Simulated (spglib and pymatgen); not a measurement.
Simulated powder pattern, Fe Kα, λ = 1.93735 Å (kinematic, ideal powder, no thermal factors, no anomalous dispersion; the 14 strongest lines at most, above 1 %, up to 2θ = 90°):

```csv
2θ (°),I/Imax (%)
16.39,13
32.00,42
39.94,100
40.73,11
54.19,20
54.30,9.8
64.36,7.9
68.67,12
71.89,24
71.99,18
83.30,14
87.79,11
87.97,11
88.49,11
```

Problem. Which structure gives this pattern?
(A) Ca2V2O7, P-1 (No. 2), a = 6.6774 Å, b = 6.9598 Å, c = 7.0358 Å, α = 85.82°, β = 63.85°, γ = 82.72°
(B) MgV2O6, Pbcn (No. 60), a = 13.5919 Å, b = 5.5675 Å, c = 4.8055 Å, α = β = γ = 90.00°
(C) VCl3O, Pnma (No. 62), a = 4.9640 Å, b = 9.3769 Å, c = 11.5330 Å, α = β = γ = 90.00°
(D) BaV2O6, C222 (No. 21), a = 8.5146 Å, b = 12.6927 Å, c = 7.9618 Å, α = β = γ = 90.00°

Solution. B, MgV2O6, Pbcn (No. 60), a = 13.5919 Å, b = 5.5675 Å, c = 4.8055 Å, α = β = γ = 90.00°

Other candidates: VCl3O, DFT-relaxed, Materials Project mp-22938; BaV2O6, DFT-relaxed, Materials Project mp-18929; Ca2V2O7, DFT-relaxed, Materials Project mp-27614.

Structure: Materials Project mp-1196870, relaxed with DFT. Worked out with spglib and pymatgen to 0.01 Å.
